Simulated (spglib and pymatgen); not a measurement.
CuHOF in P2₁/c

```cif
data_H4Cu4F4O4
_chemical_formula_sum 'Cu4 H4 O4 F4'
_space_group_name_H-M_alt 'P21/c'
_space_group_IT_number 14
_space_group_name_Hall '-P 2ybc'
_cell_length_a 5.04098
_cell_length_b 6.34728
_cell_length_c 5.28287
_cell_angle_alpha 90.000
_cell_angle_beta 113.561
_cell_angle_gamma 90.000
loop_
_space_group_symop_operation_xyz
  'x, y, z'
  '-x, -y, -z'
  '-x, y+1/2, -z+1/2'
  'x, -y+1/2, z+1/2'
loop_
_atom_site_label
_atom_site_type_symbol
_atom_site_symmetry_multiplicity
_atom_site_Wyckoff_symbol
_atom_site_fract_x
_atom_site_fract_y
_atom_site_fract_z
_atom_site_occupancy
Cu1 Cu 4 e 0.01131 0.37914 0.24257 1
H1 H 4 e 0.61016 0.13701 0.25030 1
O1 O 4 e 0.17449 0.63843 0.16350 1
F1 F 4 e 0.27278 0.11301 0.13017 1
```

**Question.** Describe the stacking of atomic layers parallel to (110) and the surface mesh of an ideal cut.

**Answer.** Surface mesh 5.283 Å × 8.106 Å, angle 104.4°, area 41.48 Å². The stacking repeats (up to a lateral shift) every 3.736 Å. Layers (atoms within 0.1 Å grouped), per mesh:

```csv
layer,height (Å),atoms,gap to next (Å)
1,0.01,Cu F,0.18
2,0.19,F,0.33
3,0.51,H,0.25
4,0.76,O,0.21
5,0.96,Cu,0.38
6,1.34,O H,0.24
7,1.58,H O,0.38
8,1.95,Cu,0.21
9,2.16,O,0.25
10,2.40,H,0.33
11,2.73,F,0.18
12,2.91,F Cu,0.84
```

Coordinates from mp-24242 of the Materials Project (computed, not measured). Analysis: spglib and pymatgen, 0.01 Å.
